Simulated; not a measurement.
# Bands, cutoff and cost in G0W0 for CuBiP2Se6 (layers cut from the bulk crystal)

Aim: see how the G0W0 gap of CuBiP2Se6 (layers cut from the bulk crystal) on PBEsol moves with empty bands and screening cutoff, and what each rung costs.

Method: G0W0 on PBEsol, plane waves, PAW.

In doubt: one-shot GW on d or f shells is unsure (steps 2, 3), so the values of those runs are not to be relied on.

## Step 1: Starting point

The cell holds 10 atoms: 6 Se, 2 P, 1 Bi and 1 Cu. Its edges and angles: a = 6.412 Å, b = 6.412 Å, c = 30.100 Å, α = 90.0°, β = 90.0°, γ = 120.0°. It derives from CuBiP2Se6. Vacuum lies along c.

The structure was relaxed with PBEsol-D3(BJ). The runs that relaxed it are not among those shown. Spin-orbit coupling is left out unless a step names it. The default PAW set here is soft_2. Its files were made with PBE. The Coulomb interaction is cut off across the vacuum.

## Step 2: 360 empty bands, screening to 28 eV

G0W0 replaces the xc potential by the self-energy, built once from these orbitals. Only a window of levels is corrected, while the sums run over the empty bands that the input names.

Input file input.yaml:

```yaml
crystal:
  lattice:
    - [6.4120419075, 0.0, 0.0]
    - [-3.2060209537, 5.552991182, 0.0]
    - [0.0, 0.0, 30.1]
  atoms:
    - { symbol: Se, position: [0.0277560998, 0.7113559437, 0.442750352] }
    - { symbol: Se, position: [0.6835998438, 0.9722439002, 0.442750352] }
    - { symbol: Se, position: [0.2886440563, 0.3164001562, 0.442750352] }
    - { symbol: P, position: [0.3333333333, 0.6666666667, 0.4623559856] }
    - { symbol: Bi, position: [0.6666666667, 0.3333333333, 0.5] }
    - { symbol: Cu, position: [0.0, 0.0, 0.5] }
    - { symbol: P, position: [0.3333333333, 0.6666666667, 0.5376440144] }
    - { symbol: Se, position: [0.2886440563, 0.9722439002, 0.557249648] }
    - { symbol: Se, position: [0.0277560998, 0.3164001562, 0.557249648] }
    - { symbol: Se, position: [0.6835998438, 0.7113559437, 0.557249648] }
  periodic: [true, true, false]
kpoints:
  mp_grid: { grid: [3, 3, 1] }
hamiltonian:
  xc: pbesol
scf:
  occupations: { method: fixed }
gw:
  n_empty_bands: 360
  ecut_chi: 28
  qp_bands: [v3, c3]
  qp_kpoints: band_edges
  screening: { model: contour_deformation }
```

Run with:

```bash
dft run input.yaml --threads 4 --pin off --max-ram 17510MiB --backend cpu --events-out ev --progress --plain --runs-dir out
```

Numbers of over 12 decimals in the logs are rounded to 6 here.

The log of the run:

```text
Engine: dft, aarch64-unknown-linux-gnu
Pseudopotentials: kind: paw
Pseudopotential: Se, paw, valence charge 16, recommended cutoff 420 eV (normal), Se.paw
Pseudopotential: P, paw, valence charge 5, recommended cutoff 420 eV (normal), P.paw
Pseudopotential: Bi, paw, valence charge 15, recommended cutoff 420 eV (normal), Bi.paw
Pseudopotential: Cu, paw, valence charge 19, recommended cutoff 420 eV (normal), Cu.paw
Functional definition: PBEsol
  exchange = pbesol_x
  correlation = pbesol_c
Crystal: 10 atoms, lattice volume = 1071.741 Å³
Basis set: ecut = 420 eV, 21077 PW (Γ)
Bands: 84, of which v1, the nominal top of the filled ones, is band 70 counted from 1 (69 counted from 0)
Symmetry: 6 space group operations
Space group: P312 (ITA 149), of the structure as read, at distance tolerance 1.0e-4 Å
k-points: 3 of 9 (time reversal used)
Non-local potential: Se, projectors of the file, l = 0: 2, l = 1: 2, l = 2: 3, l = 3: 1
Non-local potential: P, projectors of the file, l = 0: 2, l = 1: 2, l = 2: 2
Non-local potential: Bi, projectors of the file, l = 0: 2, l = 1: 2, l = 2: 2, l = 3: 2
Non-local potential: Cu, projectors of the file, l = 0: 3, l = 1: 2, l = 2: 3, l = 3: 1
PAW form: soft (Blöchl's): semilocal exchange-correlation on the pseudo side does not see the compensation charge
PAW frozen core: Se, regenerated for the run's functional, and the local potential with it (the file was generated under x = pbe(κ = 0.804, μ = 0.219515), c = pbe(β = 0.066725))
PAW frozen core: P, regenerated for the run's functional, and the local potential with it (the file was generated under x = pbe(κ = 0.804, μ = 0.219515), c = pbe(β = 0.066725))
PAW frozen core: Bi, regenerated for the run's functional, and the local potential with it (the file was generated under x = pbe(κ = 0.804, μ = 0.219515), c = pbe(β = 0.066725))
PAW frozen core: Cu, regenerated for the run's functional, and the local potential with it (the file was generated under x = pbe(κ = 0.804, μ = 0.219515), c = pbe(β = 0.066725))
PAW one-centre angular grid: Se, 590 points (default); XC on 64 Gauss nodes
PAW one-centre angular grid: P, 110 points (default); XC on 64 Gauss nodes
PAW one-centre angular grid: Bi, 590 points (default); XC on 64 Gauss nodes
PAW one-centre angular grid: Cu, 590 points (default); XC on 64 Gauss nodes
Initial density: superposition of atomic densities (neutral atoms: chi_scale 0, normalization atom), corrected by the library's trained network
Initial wavefunctions: pseudopotential atomic-orbital guess
Functional: x = pbesol(κ = 0.804, μ = 0.123457), c = pbesol(β = 0.046)
SCF iter   1: F=—  HF=-52857.456689 eV  |F-HF|=—  |Δ(HF+E_count)|=         —  Δρ=1.35e-3  dr2=3.62e-2  ethr=1.77e-3  ⟨swp⟩=6.3  Hψ=992  notcnv=0  defer=32
preconditioner: auto → Resta (q_TF=auto, 1.943 Å⁻¹)  ε∞=1.9  [insulator: Δε(μ)=0.907 eV  Ē_g=9.182 eV  n_scr=108 (ndim 8)  ℏωp=8.9 eV  f_vac=0.763  ε∞_Penn≈1.9  vacuum switching on, ρ_ref=6.1e-3 e/Å³]
SCF iter   2: F=—  HF=-52857.437209 eV  |F-HF|=—  |Δ(HF+E_count)|=   1.95e-2  Δρ=6.08e-4  dr2=4.41e-3  ethr=2.59e-5  ⟨swp⟩=5.0  Hψ=708  notcnv=0  defer=36
SCF iter   3: F=—  HF=-52857.437839 eV  |F-HF|=—  |Δ(HF+E_count)|=   6.30e-4  Δρ=3.27e-4  dr2=1.35e-3  ethr=3.15e-6  ⟨swp⟩=3.0  Hψ=363  notcnv=0  defer=36
SCF iter   4: F=—  HF=-52857.438724 eV  |F-HF|=—  |Δ(HF+E_count)|=   8.86e-4  Δρ=5.25e-4  dr2=2.17e-3  ethr=9.67e-7  ⟨swp⟩=3.0  Hψ=513  notcnv=0  defer=36
SCF iter   5: F=—  HF=-52857.438423 eV  |F-HF|=—  |Δ(HF+E_count)|=   3.01e-4  Δρ=1.00e-4  dr2=8.77e-5  ethr=9.67e-7  ⟨swp⟩=2.7  Hψ=470  notcnv=0  defer=36
SCF iter   6: F=—  HF=-52857.438477 eV  |F-HF|=—  |Δ(HF+E_count)|=   5.39e-5  Δρ=3.00e-5  dr2=1.03e-5  ethr=6.26e-8  ⟨swp⟩=3.0  Hψ=507  notcnv=0  defer=36
SCF iter   7: F=—  HF=-52857.438498 eV  |F-HF|=—  |Δ(HF+E_count)|=   2.02e-5  Δρ=9.07e-6  dr2=8.78e-7  ethr=7.37e-9  ⟨swp⟩=3.0  Hψ=340  notcnv=0  defer=36
SCF iter   8: F=-52857.438504 eV  HF=-52857.438503 eV  |F-HF|=6.26e-7  |Δ(HF+E_count)|=   5.77e-6  Δρ=2.64e-6  dr2=8.18e-8  ethr=7.14e-11  ⟨swp⟩=21.7  Hψ=1679  notcnv=0
SCF 1 converged in 8 iterations: F = -52857.438504 eV  dr2 = 8.18e-8
  greatest PAW one-centre occupation: 1.000 electrons in one spin orbital (limit 2), on the Cu atom at site 5 (counted from 0), in its partial waves of l = 0
NSCF: frozen V_eff on 3 k-points
G₀W₀ screening: q 1/3
[... further progress lines ...]
NSCF: frozen V_eff on 1 k-points
SCF converged after 8 iterations
Free energy (F): -52857.438504 eV
Harris-Foulkes:  -52857.438503 eV  (|F-HF|=6.26e-7)
Internal energy: -52857.438504 eV  (E = F + TS)
E sigma→0 (E₀):  -52857.438504 eV
Fermi energy:    -5.091352 eV
--- Per-component energies (eV) ---
  E_band       = -4810.344277
  E_kinetic    = 1457.816489
  E_local      = -309282.131264  (includes V_loc(G=0)·N_el)
  E_nonlocal   = -2519.363694
  E_hartree    = 152983.969181
  E_xc         = -981.549684
  E_vxc        = -969.278527  (∫ρ·V_xc dr)
  E_paw        = -24461.353382  (= ΣΔE_a)
  E_vpaw       = 534.701027  (= ΣTr[D̂ρ^β])
  E_aug_tail   = -0.003753  (compensation charges beyond the density's cutoff)
  E_ewald      = 129938.738754
  E_core_change = 6.438849  (= ΣΔE_core)
  E_smearing   = -0.000000  (= −TS)
  E_closure    = -0.000000  (closes the sum)
  Σ components = -52857.438504   (vs F -52857.438504, Δ=0.00e0)
--- Band table (eV) ---
  k-point 0: bands = [... 66 lower, -6.3150, -5.9679, -5.0948, -5.0948, -4.1976, -3.1477, -3.0064, -3.0064, ... 10 higher]
  k-point 1: bands = [... 66 lower, -6.3523, -5.9208, -5.4434, -5.0914, -3.4349, -3.2517, -3.2403, -3.0254, ... 10 higher]
  k-point 2: bands = [... 66 lower, -6.2916, -6.1745, -5.3715, -5.2438, -3.9759, -3.6663, -3.5086, -3.2500, ... 10 higher]
  ° read free of the cell's end (the report's vacuum.weakly_bound_levels)
--- G₀W₀: contour deformation, 7 samples at zero and on the imaginary axis and 1 off it, 9 q-points, 360 empty bands' worth ---
  eigenvalues of the whole cell's RPA ε∞ on this k-mesh (on a slab, of 1 + 4πα/V) = 1.1786, 5.3077, 5.3077; static W/v taken at q = 0 is 0.402787
  bands read: the sum over 430 bands ends inside a degenerate multiplet in 1 slot, whose members it reads at an even weight; the widest, k=0: bands 430 to 431 (counted from 1) at 1/2 each
  gw.qp_kpoints: band_edges: 3 of 3 stored k-points solved, in 1 pass; an edge of the gap read off the rows below is read off those points alone
  `?` marks the rows in doubt; gw_qp.tsv's column doubts and the gw_qp event give each row's grounds
    ik  band        ε_KS         Σx   Σc(E_QP)       V_xc       Z   E_QP_lin       E_QP  E_QP is
     0    68     -5.9679   -28.7257     4.0794   -24.1204  0.6446    -6.5361    -6.4937  root
     0    69     -5.0948   -30.0601     4.1716   -25.2933  0.6479    -5.7532    -5.6901  root ?
     0    70     -5.0948   -30.0601     4.1716   -25.2933  0.6479    -5.7532    -5.6901  root ?
     0    71     -4.1976   -10.5589    -3.0104   -14.5984  0.7069    -3.2846    -3.1683  root ?
     0    72     -3.1477   -10.6217    -3.5316   -14.9442  0.6934    -2.1686    -2.3567  root ?
     0    73     -3.0064   -10.5230    -3.2668   -14.5276  0.6915    -2.1383    -2.2685  root ?
     1    68     -5.9208   -22.4529     2.8079   -19.4637  0.6659    -6.1054    -6.1021  root
     1    69     -5.4434   -31.3017     4.6222   -26.0310  0.6283    -6.1830    -6.0919  root ?
     1    70     -5.0914   -29.8021     4.1049   -25.1050  0.6491    -5.7455    -5.6836  root ?
     1    71     -3.4349   -10.8228    -3.1458   -14.6997  0.6957    -2.5809    -2.7038  root ?
     1    72     -3.2517   -10.3671    -3.3638   -14.4578  0.6903    -2.4040    -2.5248  root ?
     1    73     -3.2403   -10.2716    -3.4896   -14.5292  0.6922    -2.3145    -2.4723  root ?
     2    68     -6.1745   -32.5784     5.3936   -26.5052  0.6136    -6.9384    -6.8540  root ?
     2    69     -5.3715   -26.8842     3.6137   -22.8176  0.6486    -5.8553    -5.8243  root
     2    70     -5.2438   -31.4141     4.5857   -26.1644  0.6374    -6.0093    -5.9078  root ?
     2    71     -3.9759   -12.0298    -2.5612   -15.2019  0.6985    -3.3044    -3.3651  root
     2    72     -3.6663    -8.9856    -3.2502   -12.9380  0.7065    -2.8610    -2.9642  root ?
     2    73     -3.5086   -11.0333    -3.2731   -14.9819  0.6918    -2.7458    -2.8331  root ?
```

Elapsed: 3.7 min, on 4 threads of Arm Neoverse V1, shared host; peak memory 6.9 GiB.

This step gave:

```
bands summed                                 : 430
plane waves in the screening matrix          : 355
q-points in the mesh                         : 9
G0W0 gap on the mesh                         : 2.318 eV
k of the valence top                         : 0, 0.3333, 0
k of the conduction bottom                   : 0.3333, 0.3333, 0
starting gap on the mesh                     : 0.8938 eV
Z at the valence top                         : 0.6491
Z at the conduction bottom                   : 0.6985
least direct G0W0 gap on the computed points : 2.459 eV
```

The gap on the mesh goes from 0.89 eV to 2.32 eV, a correction of +1.42 eV, though a band edge has moved to another state. The program marks an edge row as in doubt.

## Step 3: 860 empty bands, screening to 50 eV

Another rung: the empty bands reach about as high as the screening cutoff, so the two stay in balance.

input.yaml: that of step 2 with these lines changed.

```diff
@@ -23,5 +23,6 @@
   occupations: { method: fixed }
+  convergence: { dr2_threshold: 1.0e-10 }
 gw:
-  n_empty_bands: 360
-  ecut_chi: 28
+  n_empty_bands: 860
+  ecut_chi: 50.0
   qp_bands: [v3, c3]
```

The log of the run:

```text
[...]
Crystal: 10 atoms, lattice volume = 1071.741 Å³
Basis set: ecut = 420 eV, 21077 PW (Γ)
Bands: 84, of which v1, the nominal top of the filled ones, is band 70 counted from 1 (69 counted from 0)
Symmetry: 6 space group operations
[...]
k-points: 3 of 9 (time reversal used)
[...]
SCF iter   1: F=—  HF=-52857.456689 eV  |F-HF|=—  |Δ(HF+E_count)|=         —  Δρ=1.35e-3  dr2=3.62e-2  ethr=1.77e-3  ⟨swp⟩=6.3  Hψ=992  notcnv=0  defer=32
[...]
SCF iter  11: F=-52857.438504 eV  HF=-52857.438504 eV  |F-HF|=3.42e-10  |Δ(HF+E_count)|=   3.67e-9  Δρ=4.66e-8  dr2=3.75e-11  ethr=1.00e-12  ⟨swp⟩=22.3  Hψ=1566  notcnv=0
SCF 1 converged in 11 iterations: F = -52857.438504 eV  dr2 = 3.75e-11
[...]
NSCF: frozen V_eff on 3 k-points
G₀W₀ screening: q 1/3
[... further progress lines ...]
[...]
SCF converged after 11 iterations
Free energy (F): -52857.438504 eV
[...]
Internal energy: -52857.438504 eV  (E = F + TS)
E sigma→0 (E₀):  -52857.438504 eV
Fermi energy:    -5.091224 eV
[...]
--- Band table (eV) ---
  k-point 0: bands = [... 66 lower, -6.3149, -5.9678, -5.0947, -5.0947, -4.1974, -3.1475, -3.0062, -3.0062, ... 10 higher]
  k-point 1: bands = [... 66 lower, -6.3522, -5.9207, -5.4433, -5.0912, -3.4348, -3.2515, -3.2402, -3.0252, ... 10 higher]
  k-point 2: bands = [... 66 lower, -6.2914, -6.1743, -5.3713, -5.2437, -3.9758, -3.6662, -3.5085, -3.2498, ... 10 higher]
  ° read free of the cell's end (the report's vacuum.weakly_bound_levels)
[...]
0    68     -5.9678   -28.7257     4.2515   -24.1204  0.6335    -6.3368    -6.3215  root
     0    69     -5.0947   -30.0602     4.3655   -25.2933  0.6360    -5.5170    -5.4961  root
     0    70     -5.0947   -30.0602     4.3655   -25.2933  0.6360    -5.5170    -5.4961  root
     0    71     -4.1974   -10.5589    -3.4036   -14.5984  0.7012    -3.4899    -3.5615  root ?
     0    72     -3.1475   -10.6216    -3.6769   -14.9442  0.6881    -2.4236    -2.5019  root
     0    73     -3.0062   -10.5230    -3.4304   -14.5276  0.6856    -2.3794    -2.4320  root
     1    68     -5.9207   -22.4529     2.7794   -19.4637  0.6572    -6.1350    -6.1305  root
     1    69     -5.4433   -31.3017     4.8548   -26.0310  0.6158    -5.8873    -5.8592  root
     1    70     -5.0912   -29.8022     4.2977   -25.1050  0.6372    -5.5112    -5.4907  root
[...]
2    70     -5.2437   -31.4141     4.8103   -26.1644  0.6250    -5.7114    -5.6831  root
     2    71     -3.9758   -12.0298    -2.6836   -15.2019  0.6923    -3.4569    -3.4874  root
     2    72     -3.6662    -8.9856    -3.4141   -12.9380  0.7022    -3.0864    -3.1280  root
     2    73     -3.5085   -11.0333    -3.3987   -14.9819  0.6854    -2.9171    -2.9585  root
```

Elapsed: 18 min, on 4 threads; peak memory 12 GiB.

Numbers from this step:

| Item | Value |
| --- | --- |
| bands summed | 930 |
| plane waves in the screening matrix | 875 |
| q-points in the mesh | 9 |
| G0W0 gap on the mesh | 1.929 eV |
| k of the valence top | 0, 0.3333, 0 |
| k of the conduction bottom | 0, 0, 0 |
| starting gap on the mesh | 0.8938 eV |
| Z at the valence top | 0.6372 |
| Z at the conduction bottom | 0.7012 |
| least direct G0W0 gap on the computed points | 1.935 eV |

Against the run with 3×3×1 mesh, 360 empty bands, screening to 28 eV, the gap moves by −0.39 eV.

## Step 4: Side by side

Times are wall times on 4 threads of Arm Neoverse V1, shared host, good to a factor of about two.

| mesh | files | frequency | bands summed | cutoff (eV) | start (eV) | G0W0 (eV) | time | host memory (GiB) |
| --- | --- | --- | --- | --- | --- | --- | --- | --- |
| 3×3×1 | default PAW | contour deformation | 430 | 28 | 0.894 | 2.318 | 3.7 min | 6.9 |
| 3×3×1 | default PAW | contour deformation | 930 | 50 | 0.894 | 1.929 | 18 min | 12 |

The parts of the quasiparticle energy at the two band edges (eV; QP = start + Σx + Σc − Vxc):

| run | edge | start | Σx | Σc | Vxc | Z | QP |
| --- | --- | --- | --- | --- | --- | --- | --- |
| 430 bands | valence top | -5.09 | -29.80 | 4.10 | -25.11 | 0.65 | -5.68 |
| 430 bands | conduction bottom | -3.98 | -12.03 | -2.56 | -15.20 | 0.70 | -3.37 |
| 930 bands | valence top | -5.09 | -29.80 | 4.30 | -25.11 | 0.64 | -5.49 |
| 930 bands | conduction bottom | -4.20 | -10.56 | -3.40 | -14.60 | 0.70 | -3.56 |

 Where G0W0 reorders the edges (430 bands), the two states listed lie further apart at the start than the starting gap.

## Step 5: Outcome

| Property | Result |
| --- | --- |
| 430 bands, 28 eV | 2.318 eV |
| 930 bands, 50 eV | 1.929 eV |
| mesh and start | 3×3×1, PBEsol |

From 430 to 930 bands the gap moves by −0.39 eV while the time grows 4.7-fold. The states at the edges change along the series or lie close to crossing, so no limit is drawn from it. The 3×3×1 mesh misses a band edge: over a band path and the mesh of a run apart the PBEsol gap is 0.83 eV, so the G0W0 gap over the zone may lie about 0.06 eV below its value on the mesh. Where an edge is built on 6p states of lead, bismuth or thallium, scalar-relativistic gaps usually stand too wide, by a few tenths to over one eV. The mesh in the plane is coarse for a sheet; gap and any exciton binding can still move on denser ones. A d shell, filled or nearly so, lies near the gap. One-shot GW converges very slowly in bands there, not always from below, and on a semilocal start the gap tends to come out low; starts rich in exact exchange can overshoot instead. The many-body steps are scalar-relativistic: spin-orbit coupling is not in them. The program marks a band-edge row as in doubt, so the gap is less sure than its digits.

[Paths, hosts, dates, memory and timing lines, banners, echoed tables and standing remarks are left out of the program output.]

[Logs are printed without paths, hosts, clocks, repeated set-up lines and the standing remarks that a program may print on its own settings, such as how far it seeks lower states.]

[Runs of the session that timed out or met a known fault of the program may be left out.]

[Cells called generated may have been cut or substituted from an entry of the Crystallography Open Database or the Materials Project.]

[Hosts, paths, dates, database ids (printed as entryN), source tags and the programs' standing remarks are cut or masked in the printed files.]
